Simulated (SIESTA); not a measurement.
SIESTA run on ZnS (P3m1, 4 atoms in the cell): self-consistent single point.

Method of the run: GGA PBEsol, numerical atomic orbitals DZP, PseudoDojo PBEsol standard norm-conserving potentials (rewritten from UPF to PSML) (SIESTA).

The change in words: lattice scaled by 0.98; kgrid.MonkhorstPack: 7 7 3 → 10 10 5. Reference geometry:
```xyz
4
Lattice="1.9004 -3.2917 0.0000 1.9004 3.2917 0.0000 0.0000 0.0000 6.2287" Properties=species:S:1:pos:R:3 pbc="T T T"
Zn     1.9004    -1.0972     3.1643
Zn     1.9004     1.0972     0.0000
S      1.9004    -1.0972     5.4501
S      1.9004     1.0972     2.3358
```

Reference input (self-consistent single point, DFT, GGA PBEsol, numerical atomic orbitals DZP, PseudoDojo PBEsol standard norm-conserving potentials (rewritten from UPF to PSML)): XC.functional = GGA; XC.authors = PBEsol; potentials = PseudoDojo PBEsol standard; PAO.BasisSize = DZP; PAO.EnergyShift = 0.01 Ry; MeshCutoff = 300 Ry; kgrid.MonkhorstPack = 7 7 3; OccupationFunction = FD; ElectronicTemperature = 0.02 eV; MaxSCFIterations = 150; SCF.Mixer.Method = Pulay; SCF.Mixer.Weight = 0.25. This run's input differs from it in these lines:

```diff
@@ -12,5 +12,5 @@
 %block LatticeVectors
-     1.900450000   -3.291676000    0.000000000
-     1.900450000    3.291676000    0.000000000
-     0.000000000    0.000000000    6.228700000
+     1.862441000   -3.225842000    0.000000000
+     1.862441000    3.225842000    0.000000000
+     0.000000000    0.000000000    6.104126000
 %endblock LatticeVectors
@@ -18,6 +18,6 @@
 %block AtomicCoordinatesAndAtomicSpecies
-     1.900450000   -1.097227528    3.164347775  1
-     1.900450000    1.097227528    0.000000000  1
-     1.900450000   -1.097227528    5.450112500  2
-     1.900450000    1.097227528    2.335762500  2
+     1.862441000   -1.075282817    3.101060819  1
+     1.862441000    1.075282817    0.000000000  1
+     1.862441000   -1.075282817    5.341110250  2
+     1.862441000    1.075282817    2.289047250  2
 %endblock AtomicCoordinatesAndAtomicSpecies
@@ -30,5 +30,5 @@
 %block kgrid.MonkhorstPack
-    7   0   0  0.0
-    0   7   0  0.0
-    0   0   3  0.0
+   10   0   0  0.0
+    0  10   0  0.0
+    0   0   5  0.0
 %endblock kgrid.MonkhorstPack
```

Log, with long lists cut:

```
        iscf     Eharris(eV)        E_KS(eV)     FreeEng(eV)     dDmax    Ef(eV) dHmax(eV)
   scf:    1   -11845.752160   -11926.309362   -11926.309516  0.950451  0.332921 35.803617
   scf:    2   -11987.195603   -11966.401526   -11966.401526  0.508638 -1.458331  6.413415
   scf:    3   -11967.781072   -11967.217260   -11967.217260  0.107425 -2.387787  2.132417
   scf:    4   -11967.338862   -11967.288909   -11967.288909  0.032643 -1.168122  0.756926
   scf:    5   -11967.294525   -11967.295619   -11967.295619  0.033854 -1.535383  0.285369
   [... 2 lines left out ...]
   scf:    8   -11967.297502   -11967.297503   -11967.297503  0.000583 -1.481428  0.005880
   scf:    9   -11967.297503   -11967.297504   -11967.297504  0.000313 -1.479501  0.005036
   scf:   10   -11967.297504   -11967.297504   -11967.297504  0.000151 -1.480659  0.000039
   scf:   11   -11967.297504   -11967.297504   -11967.297504  0.000005 -1.480672  0.000023
SCF Convergence by DM+H criterion
max |DM_out - DM_in|         :     0.0000045613
max |H_out - H_in|      (eV) :     0.0000225595
SCF cycle converged after 11 iterations

Using DM_out to compute the final energy and forces

siesta: E_KS(eV) =           -11967.2975

siesta: E_KS - E_eggbox =    -11967.2975

siesta: Atomic forces (eV/Ang):
     1    0.000000    0.000512   -0.568879
     2    0.000000   -0.000658    0.122227
     3   -0.000000    0.000545    0.318880
     4   -0.000000   -0.000493    0.121835
   Tot    0.000000   -0.000093   -0.005936
   Max    0.568879
   Res    0.194742    sqrt( Sum f_i^2 / 3N )
   Max    0.568879    constrained

Stress tensor Voigt[x,y,z,yz,xz,xy] (kbar):      -24.95      -25.85      -46.57        0.00        0.00       -0.00
(Free)E + p*V (eV/cell)   -11965.8117
   [... lines left out ...]
siesta: FreeEng =    -11967.297504
   [... lines left out ...]
siesta:    -0.015571   -0.000000    0.000000
siesta:    -0.000000   -0.016136    0.000000
siesta:     0.000000    0.000000   -0.029064

siesta: Cell volume =         73.346450 Ang**3

siesta: Pressure (static):
siesta:                Solid            Molecule  Units
siesta:           0.00022063          0.00020917  Ry/Bohr**3
siesta:           0.02025712          0.01920510  eV/Ang**3
siesta:          32.45548355         30.76996624  kBar
```

The run converged in 11 iterations. Against the reference run the free energy is nearly the same (within 1 meV/atom), the pressure goes from -2.58 to 3.25 GPa, the largest force goes from 0.508 to 0.569 eV/Å and the gap on the mesh goes from 2.556 to 2.953 eV.

The starting cell has typed, rounded lattice constants, without a prior relaxation at this level. Its lattice was rescaled by up to half a per cent. One atom was moved a little off its site on purpose. For this run, on top of that: lattice scaled by 0.98. Values carry the incompleteness of an atom-centred basis. With a pressure of about 3 GPa the cell is away from its equilibrium volume at this level.
